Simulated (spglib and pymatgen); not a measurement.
```cif
data_Cl4GdLa3O4
_chemical_formula_sum 'La3 Gd1 Cl4 O4'
_space_group_name_H-M_alt 'Pmm2'
_space_group_IT_number 25
_space_group_name_Hall 'P 2 -2'
_cell_length_a 4.09587
_cell_length_b 8.18975
_cell_length_c 6.95073
_cell_angle_alpha 90.000
_cell_angle_beta 90.000
_cell_angle_gamma 90.000
loop_
_atom_site_label
_atom_site_type_symbol
_atom_site_symmetry_multiplicity
_atom_site_Wyckoff_symbol
_atom_site_fract_x
_atom_site_fract_y
_atom_site_fract_z
_atom_site_occupancy
La1 La 1 b 0.00000 0.50000 0.82230 1
La2 La 2 h 0.50000 0.24840 0.17420 1
Gd1 Gd 1 a 0.00000 0.00000 0.83750 1
Cl1 Cl 1 a 0.00000 0.00000 0.37250 1
Cl2 Cl 1 b 0.00000 0.50000 0.36770 1
Cl3 Cl 2 h 0.50000 0.24720 0.63190 1
O1 O 1 c 0.50000 0.00000 0.99380 1
O2 O 1 d 0.50000 0.50000 0.99980 1
O3 O 2 g 0.00000 0.24480 0.99700 1
```

Task: List the strongest reflections for Cu Kα radiation (λ = 1.54184 Å).

Result: Simulated powder pattern, Cu Kα, λ = 1.54184 Å (kinematic, ideal powder, no thermal factors, no anomalous dispersion; the 30 strongest lines at most, above 1 %, up to 2θ = 90°):

| 2θ (°) | d (Å) | I/Imax (%) | hkl |
|---|---|---|---|
| 12.74 | 6.951 | 38 | (001) |
| 25.24 | 3.528 | 84 | (021)+(101) |
| 25.63 | 3.475 | 8.6 | (002) |
| 30.88 | 2.896 | 70 | (120) |
| 33.83 | 2.650 | 100 | (022)+(102) |
| 38.87 | 2.317 | 6.7 | (003) |
| 40.55 | 2.225 | 24 | (122) |
| 44.23 | 2.048 | 18 | (200) |
| 44.24 | 2.047 | 18 | (040) |
| 50.44 | 1.809 | 22 | (123) |
| 51.60 | 1.771 | 13 | (221) |
| 51.61 | 1.771 | 13 | (141) |
| 56.82 | 1.620 | 21 | (222) |
| 56.83 | 1.620 | 21 | (142) |
| 57.62 | 1.600 | 16 | (104)+(024) |
| 60.32 | 1.534 | 4.0 | (203) |
| 60.33 | 1.534 | 4.0 | (043) |
| 62.31 | 1.490 | 7.0 | (124) |
| 64.34 | 1.448 | 11 | (240) |
| 73.06 | 1.295 | 5.9 | (320) |
| 73.07 | 1.295 | 5.9 | (160) |
| 74.70 | 1.271 | 4.7 | (302) |
| 74.72 | 1.270 | 4.7 | (062) |
| 75.40 | 1.261 | 7.4 | (224) |
| 75.41 | 1.261 | 7.4 | (144) |
| 75.93 | 1.253 | 3.7 | (125) |
| 77.78 | 1.228 | 4.1 | (243) |
| 85.99 | 1.131 | 4.8 | (323) |
| 86.00 | 1.130 | 4.8 | (163) |
| 88.25 | 1.107 | 3.8 | (145)+(225) |

The structure is the DFT-relaxed one (GGA, GGA+U or r2SCAN) of Materials Project entry mp-1223064. Worked out with spglib and pymatgen to 0.01 Å.
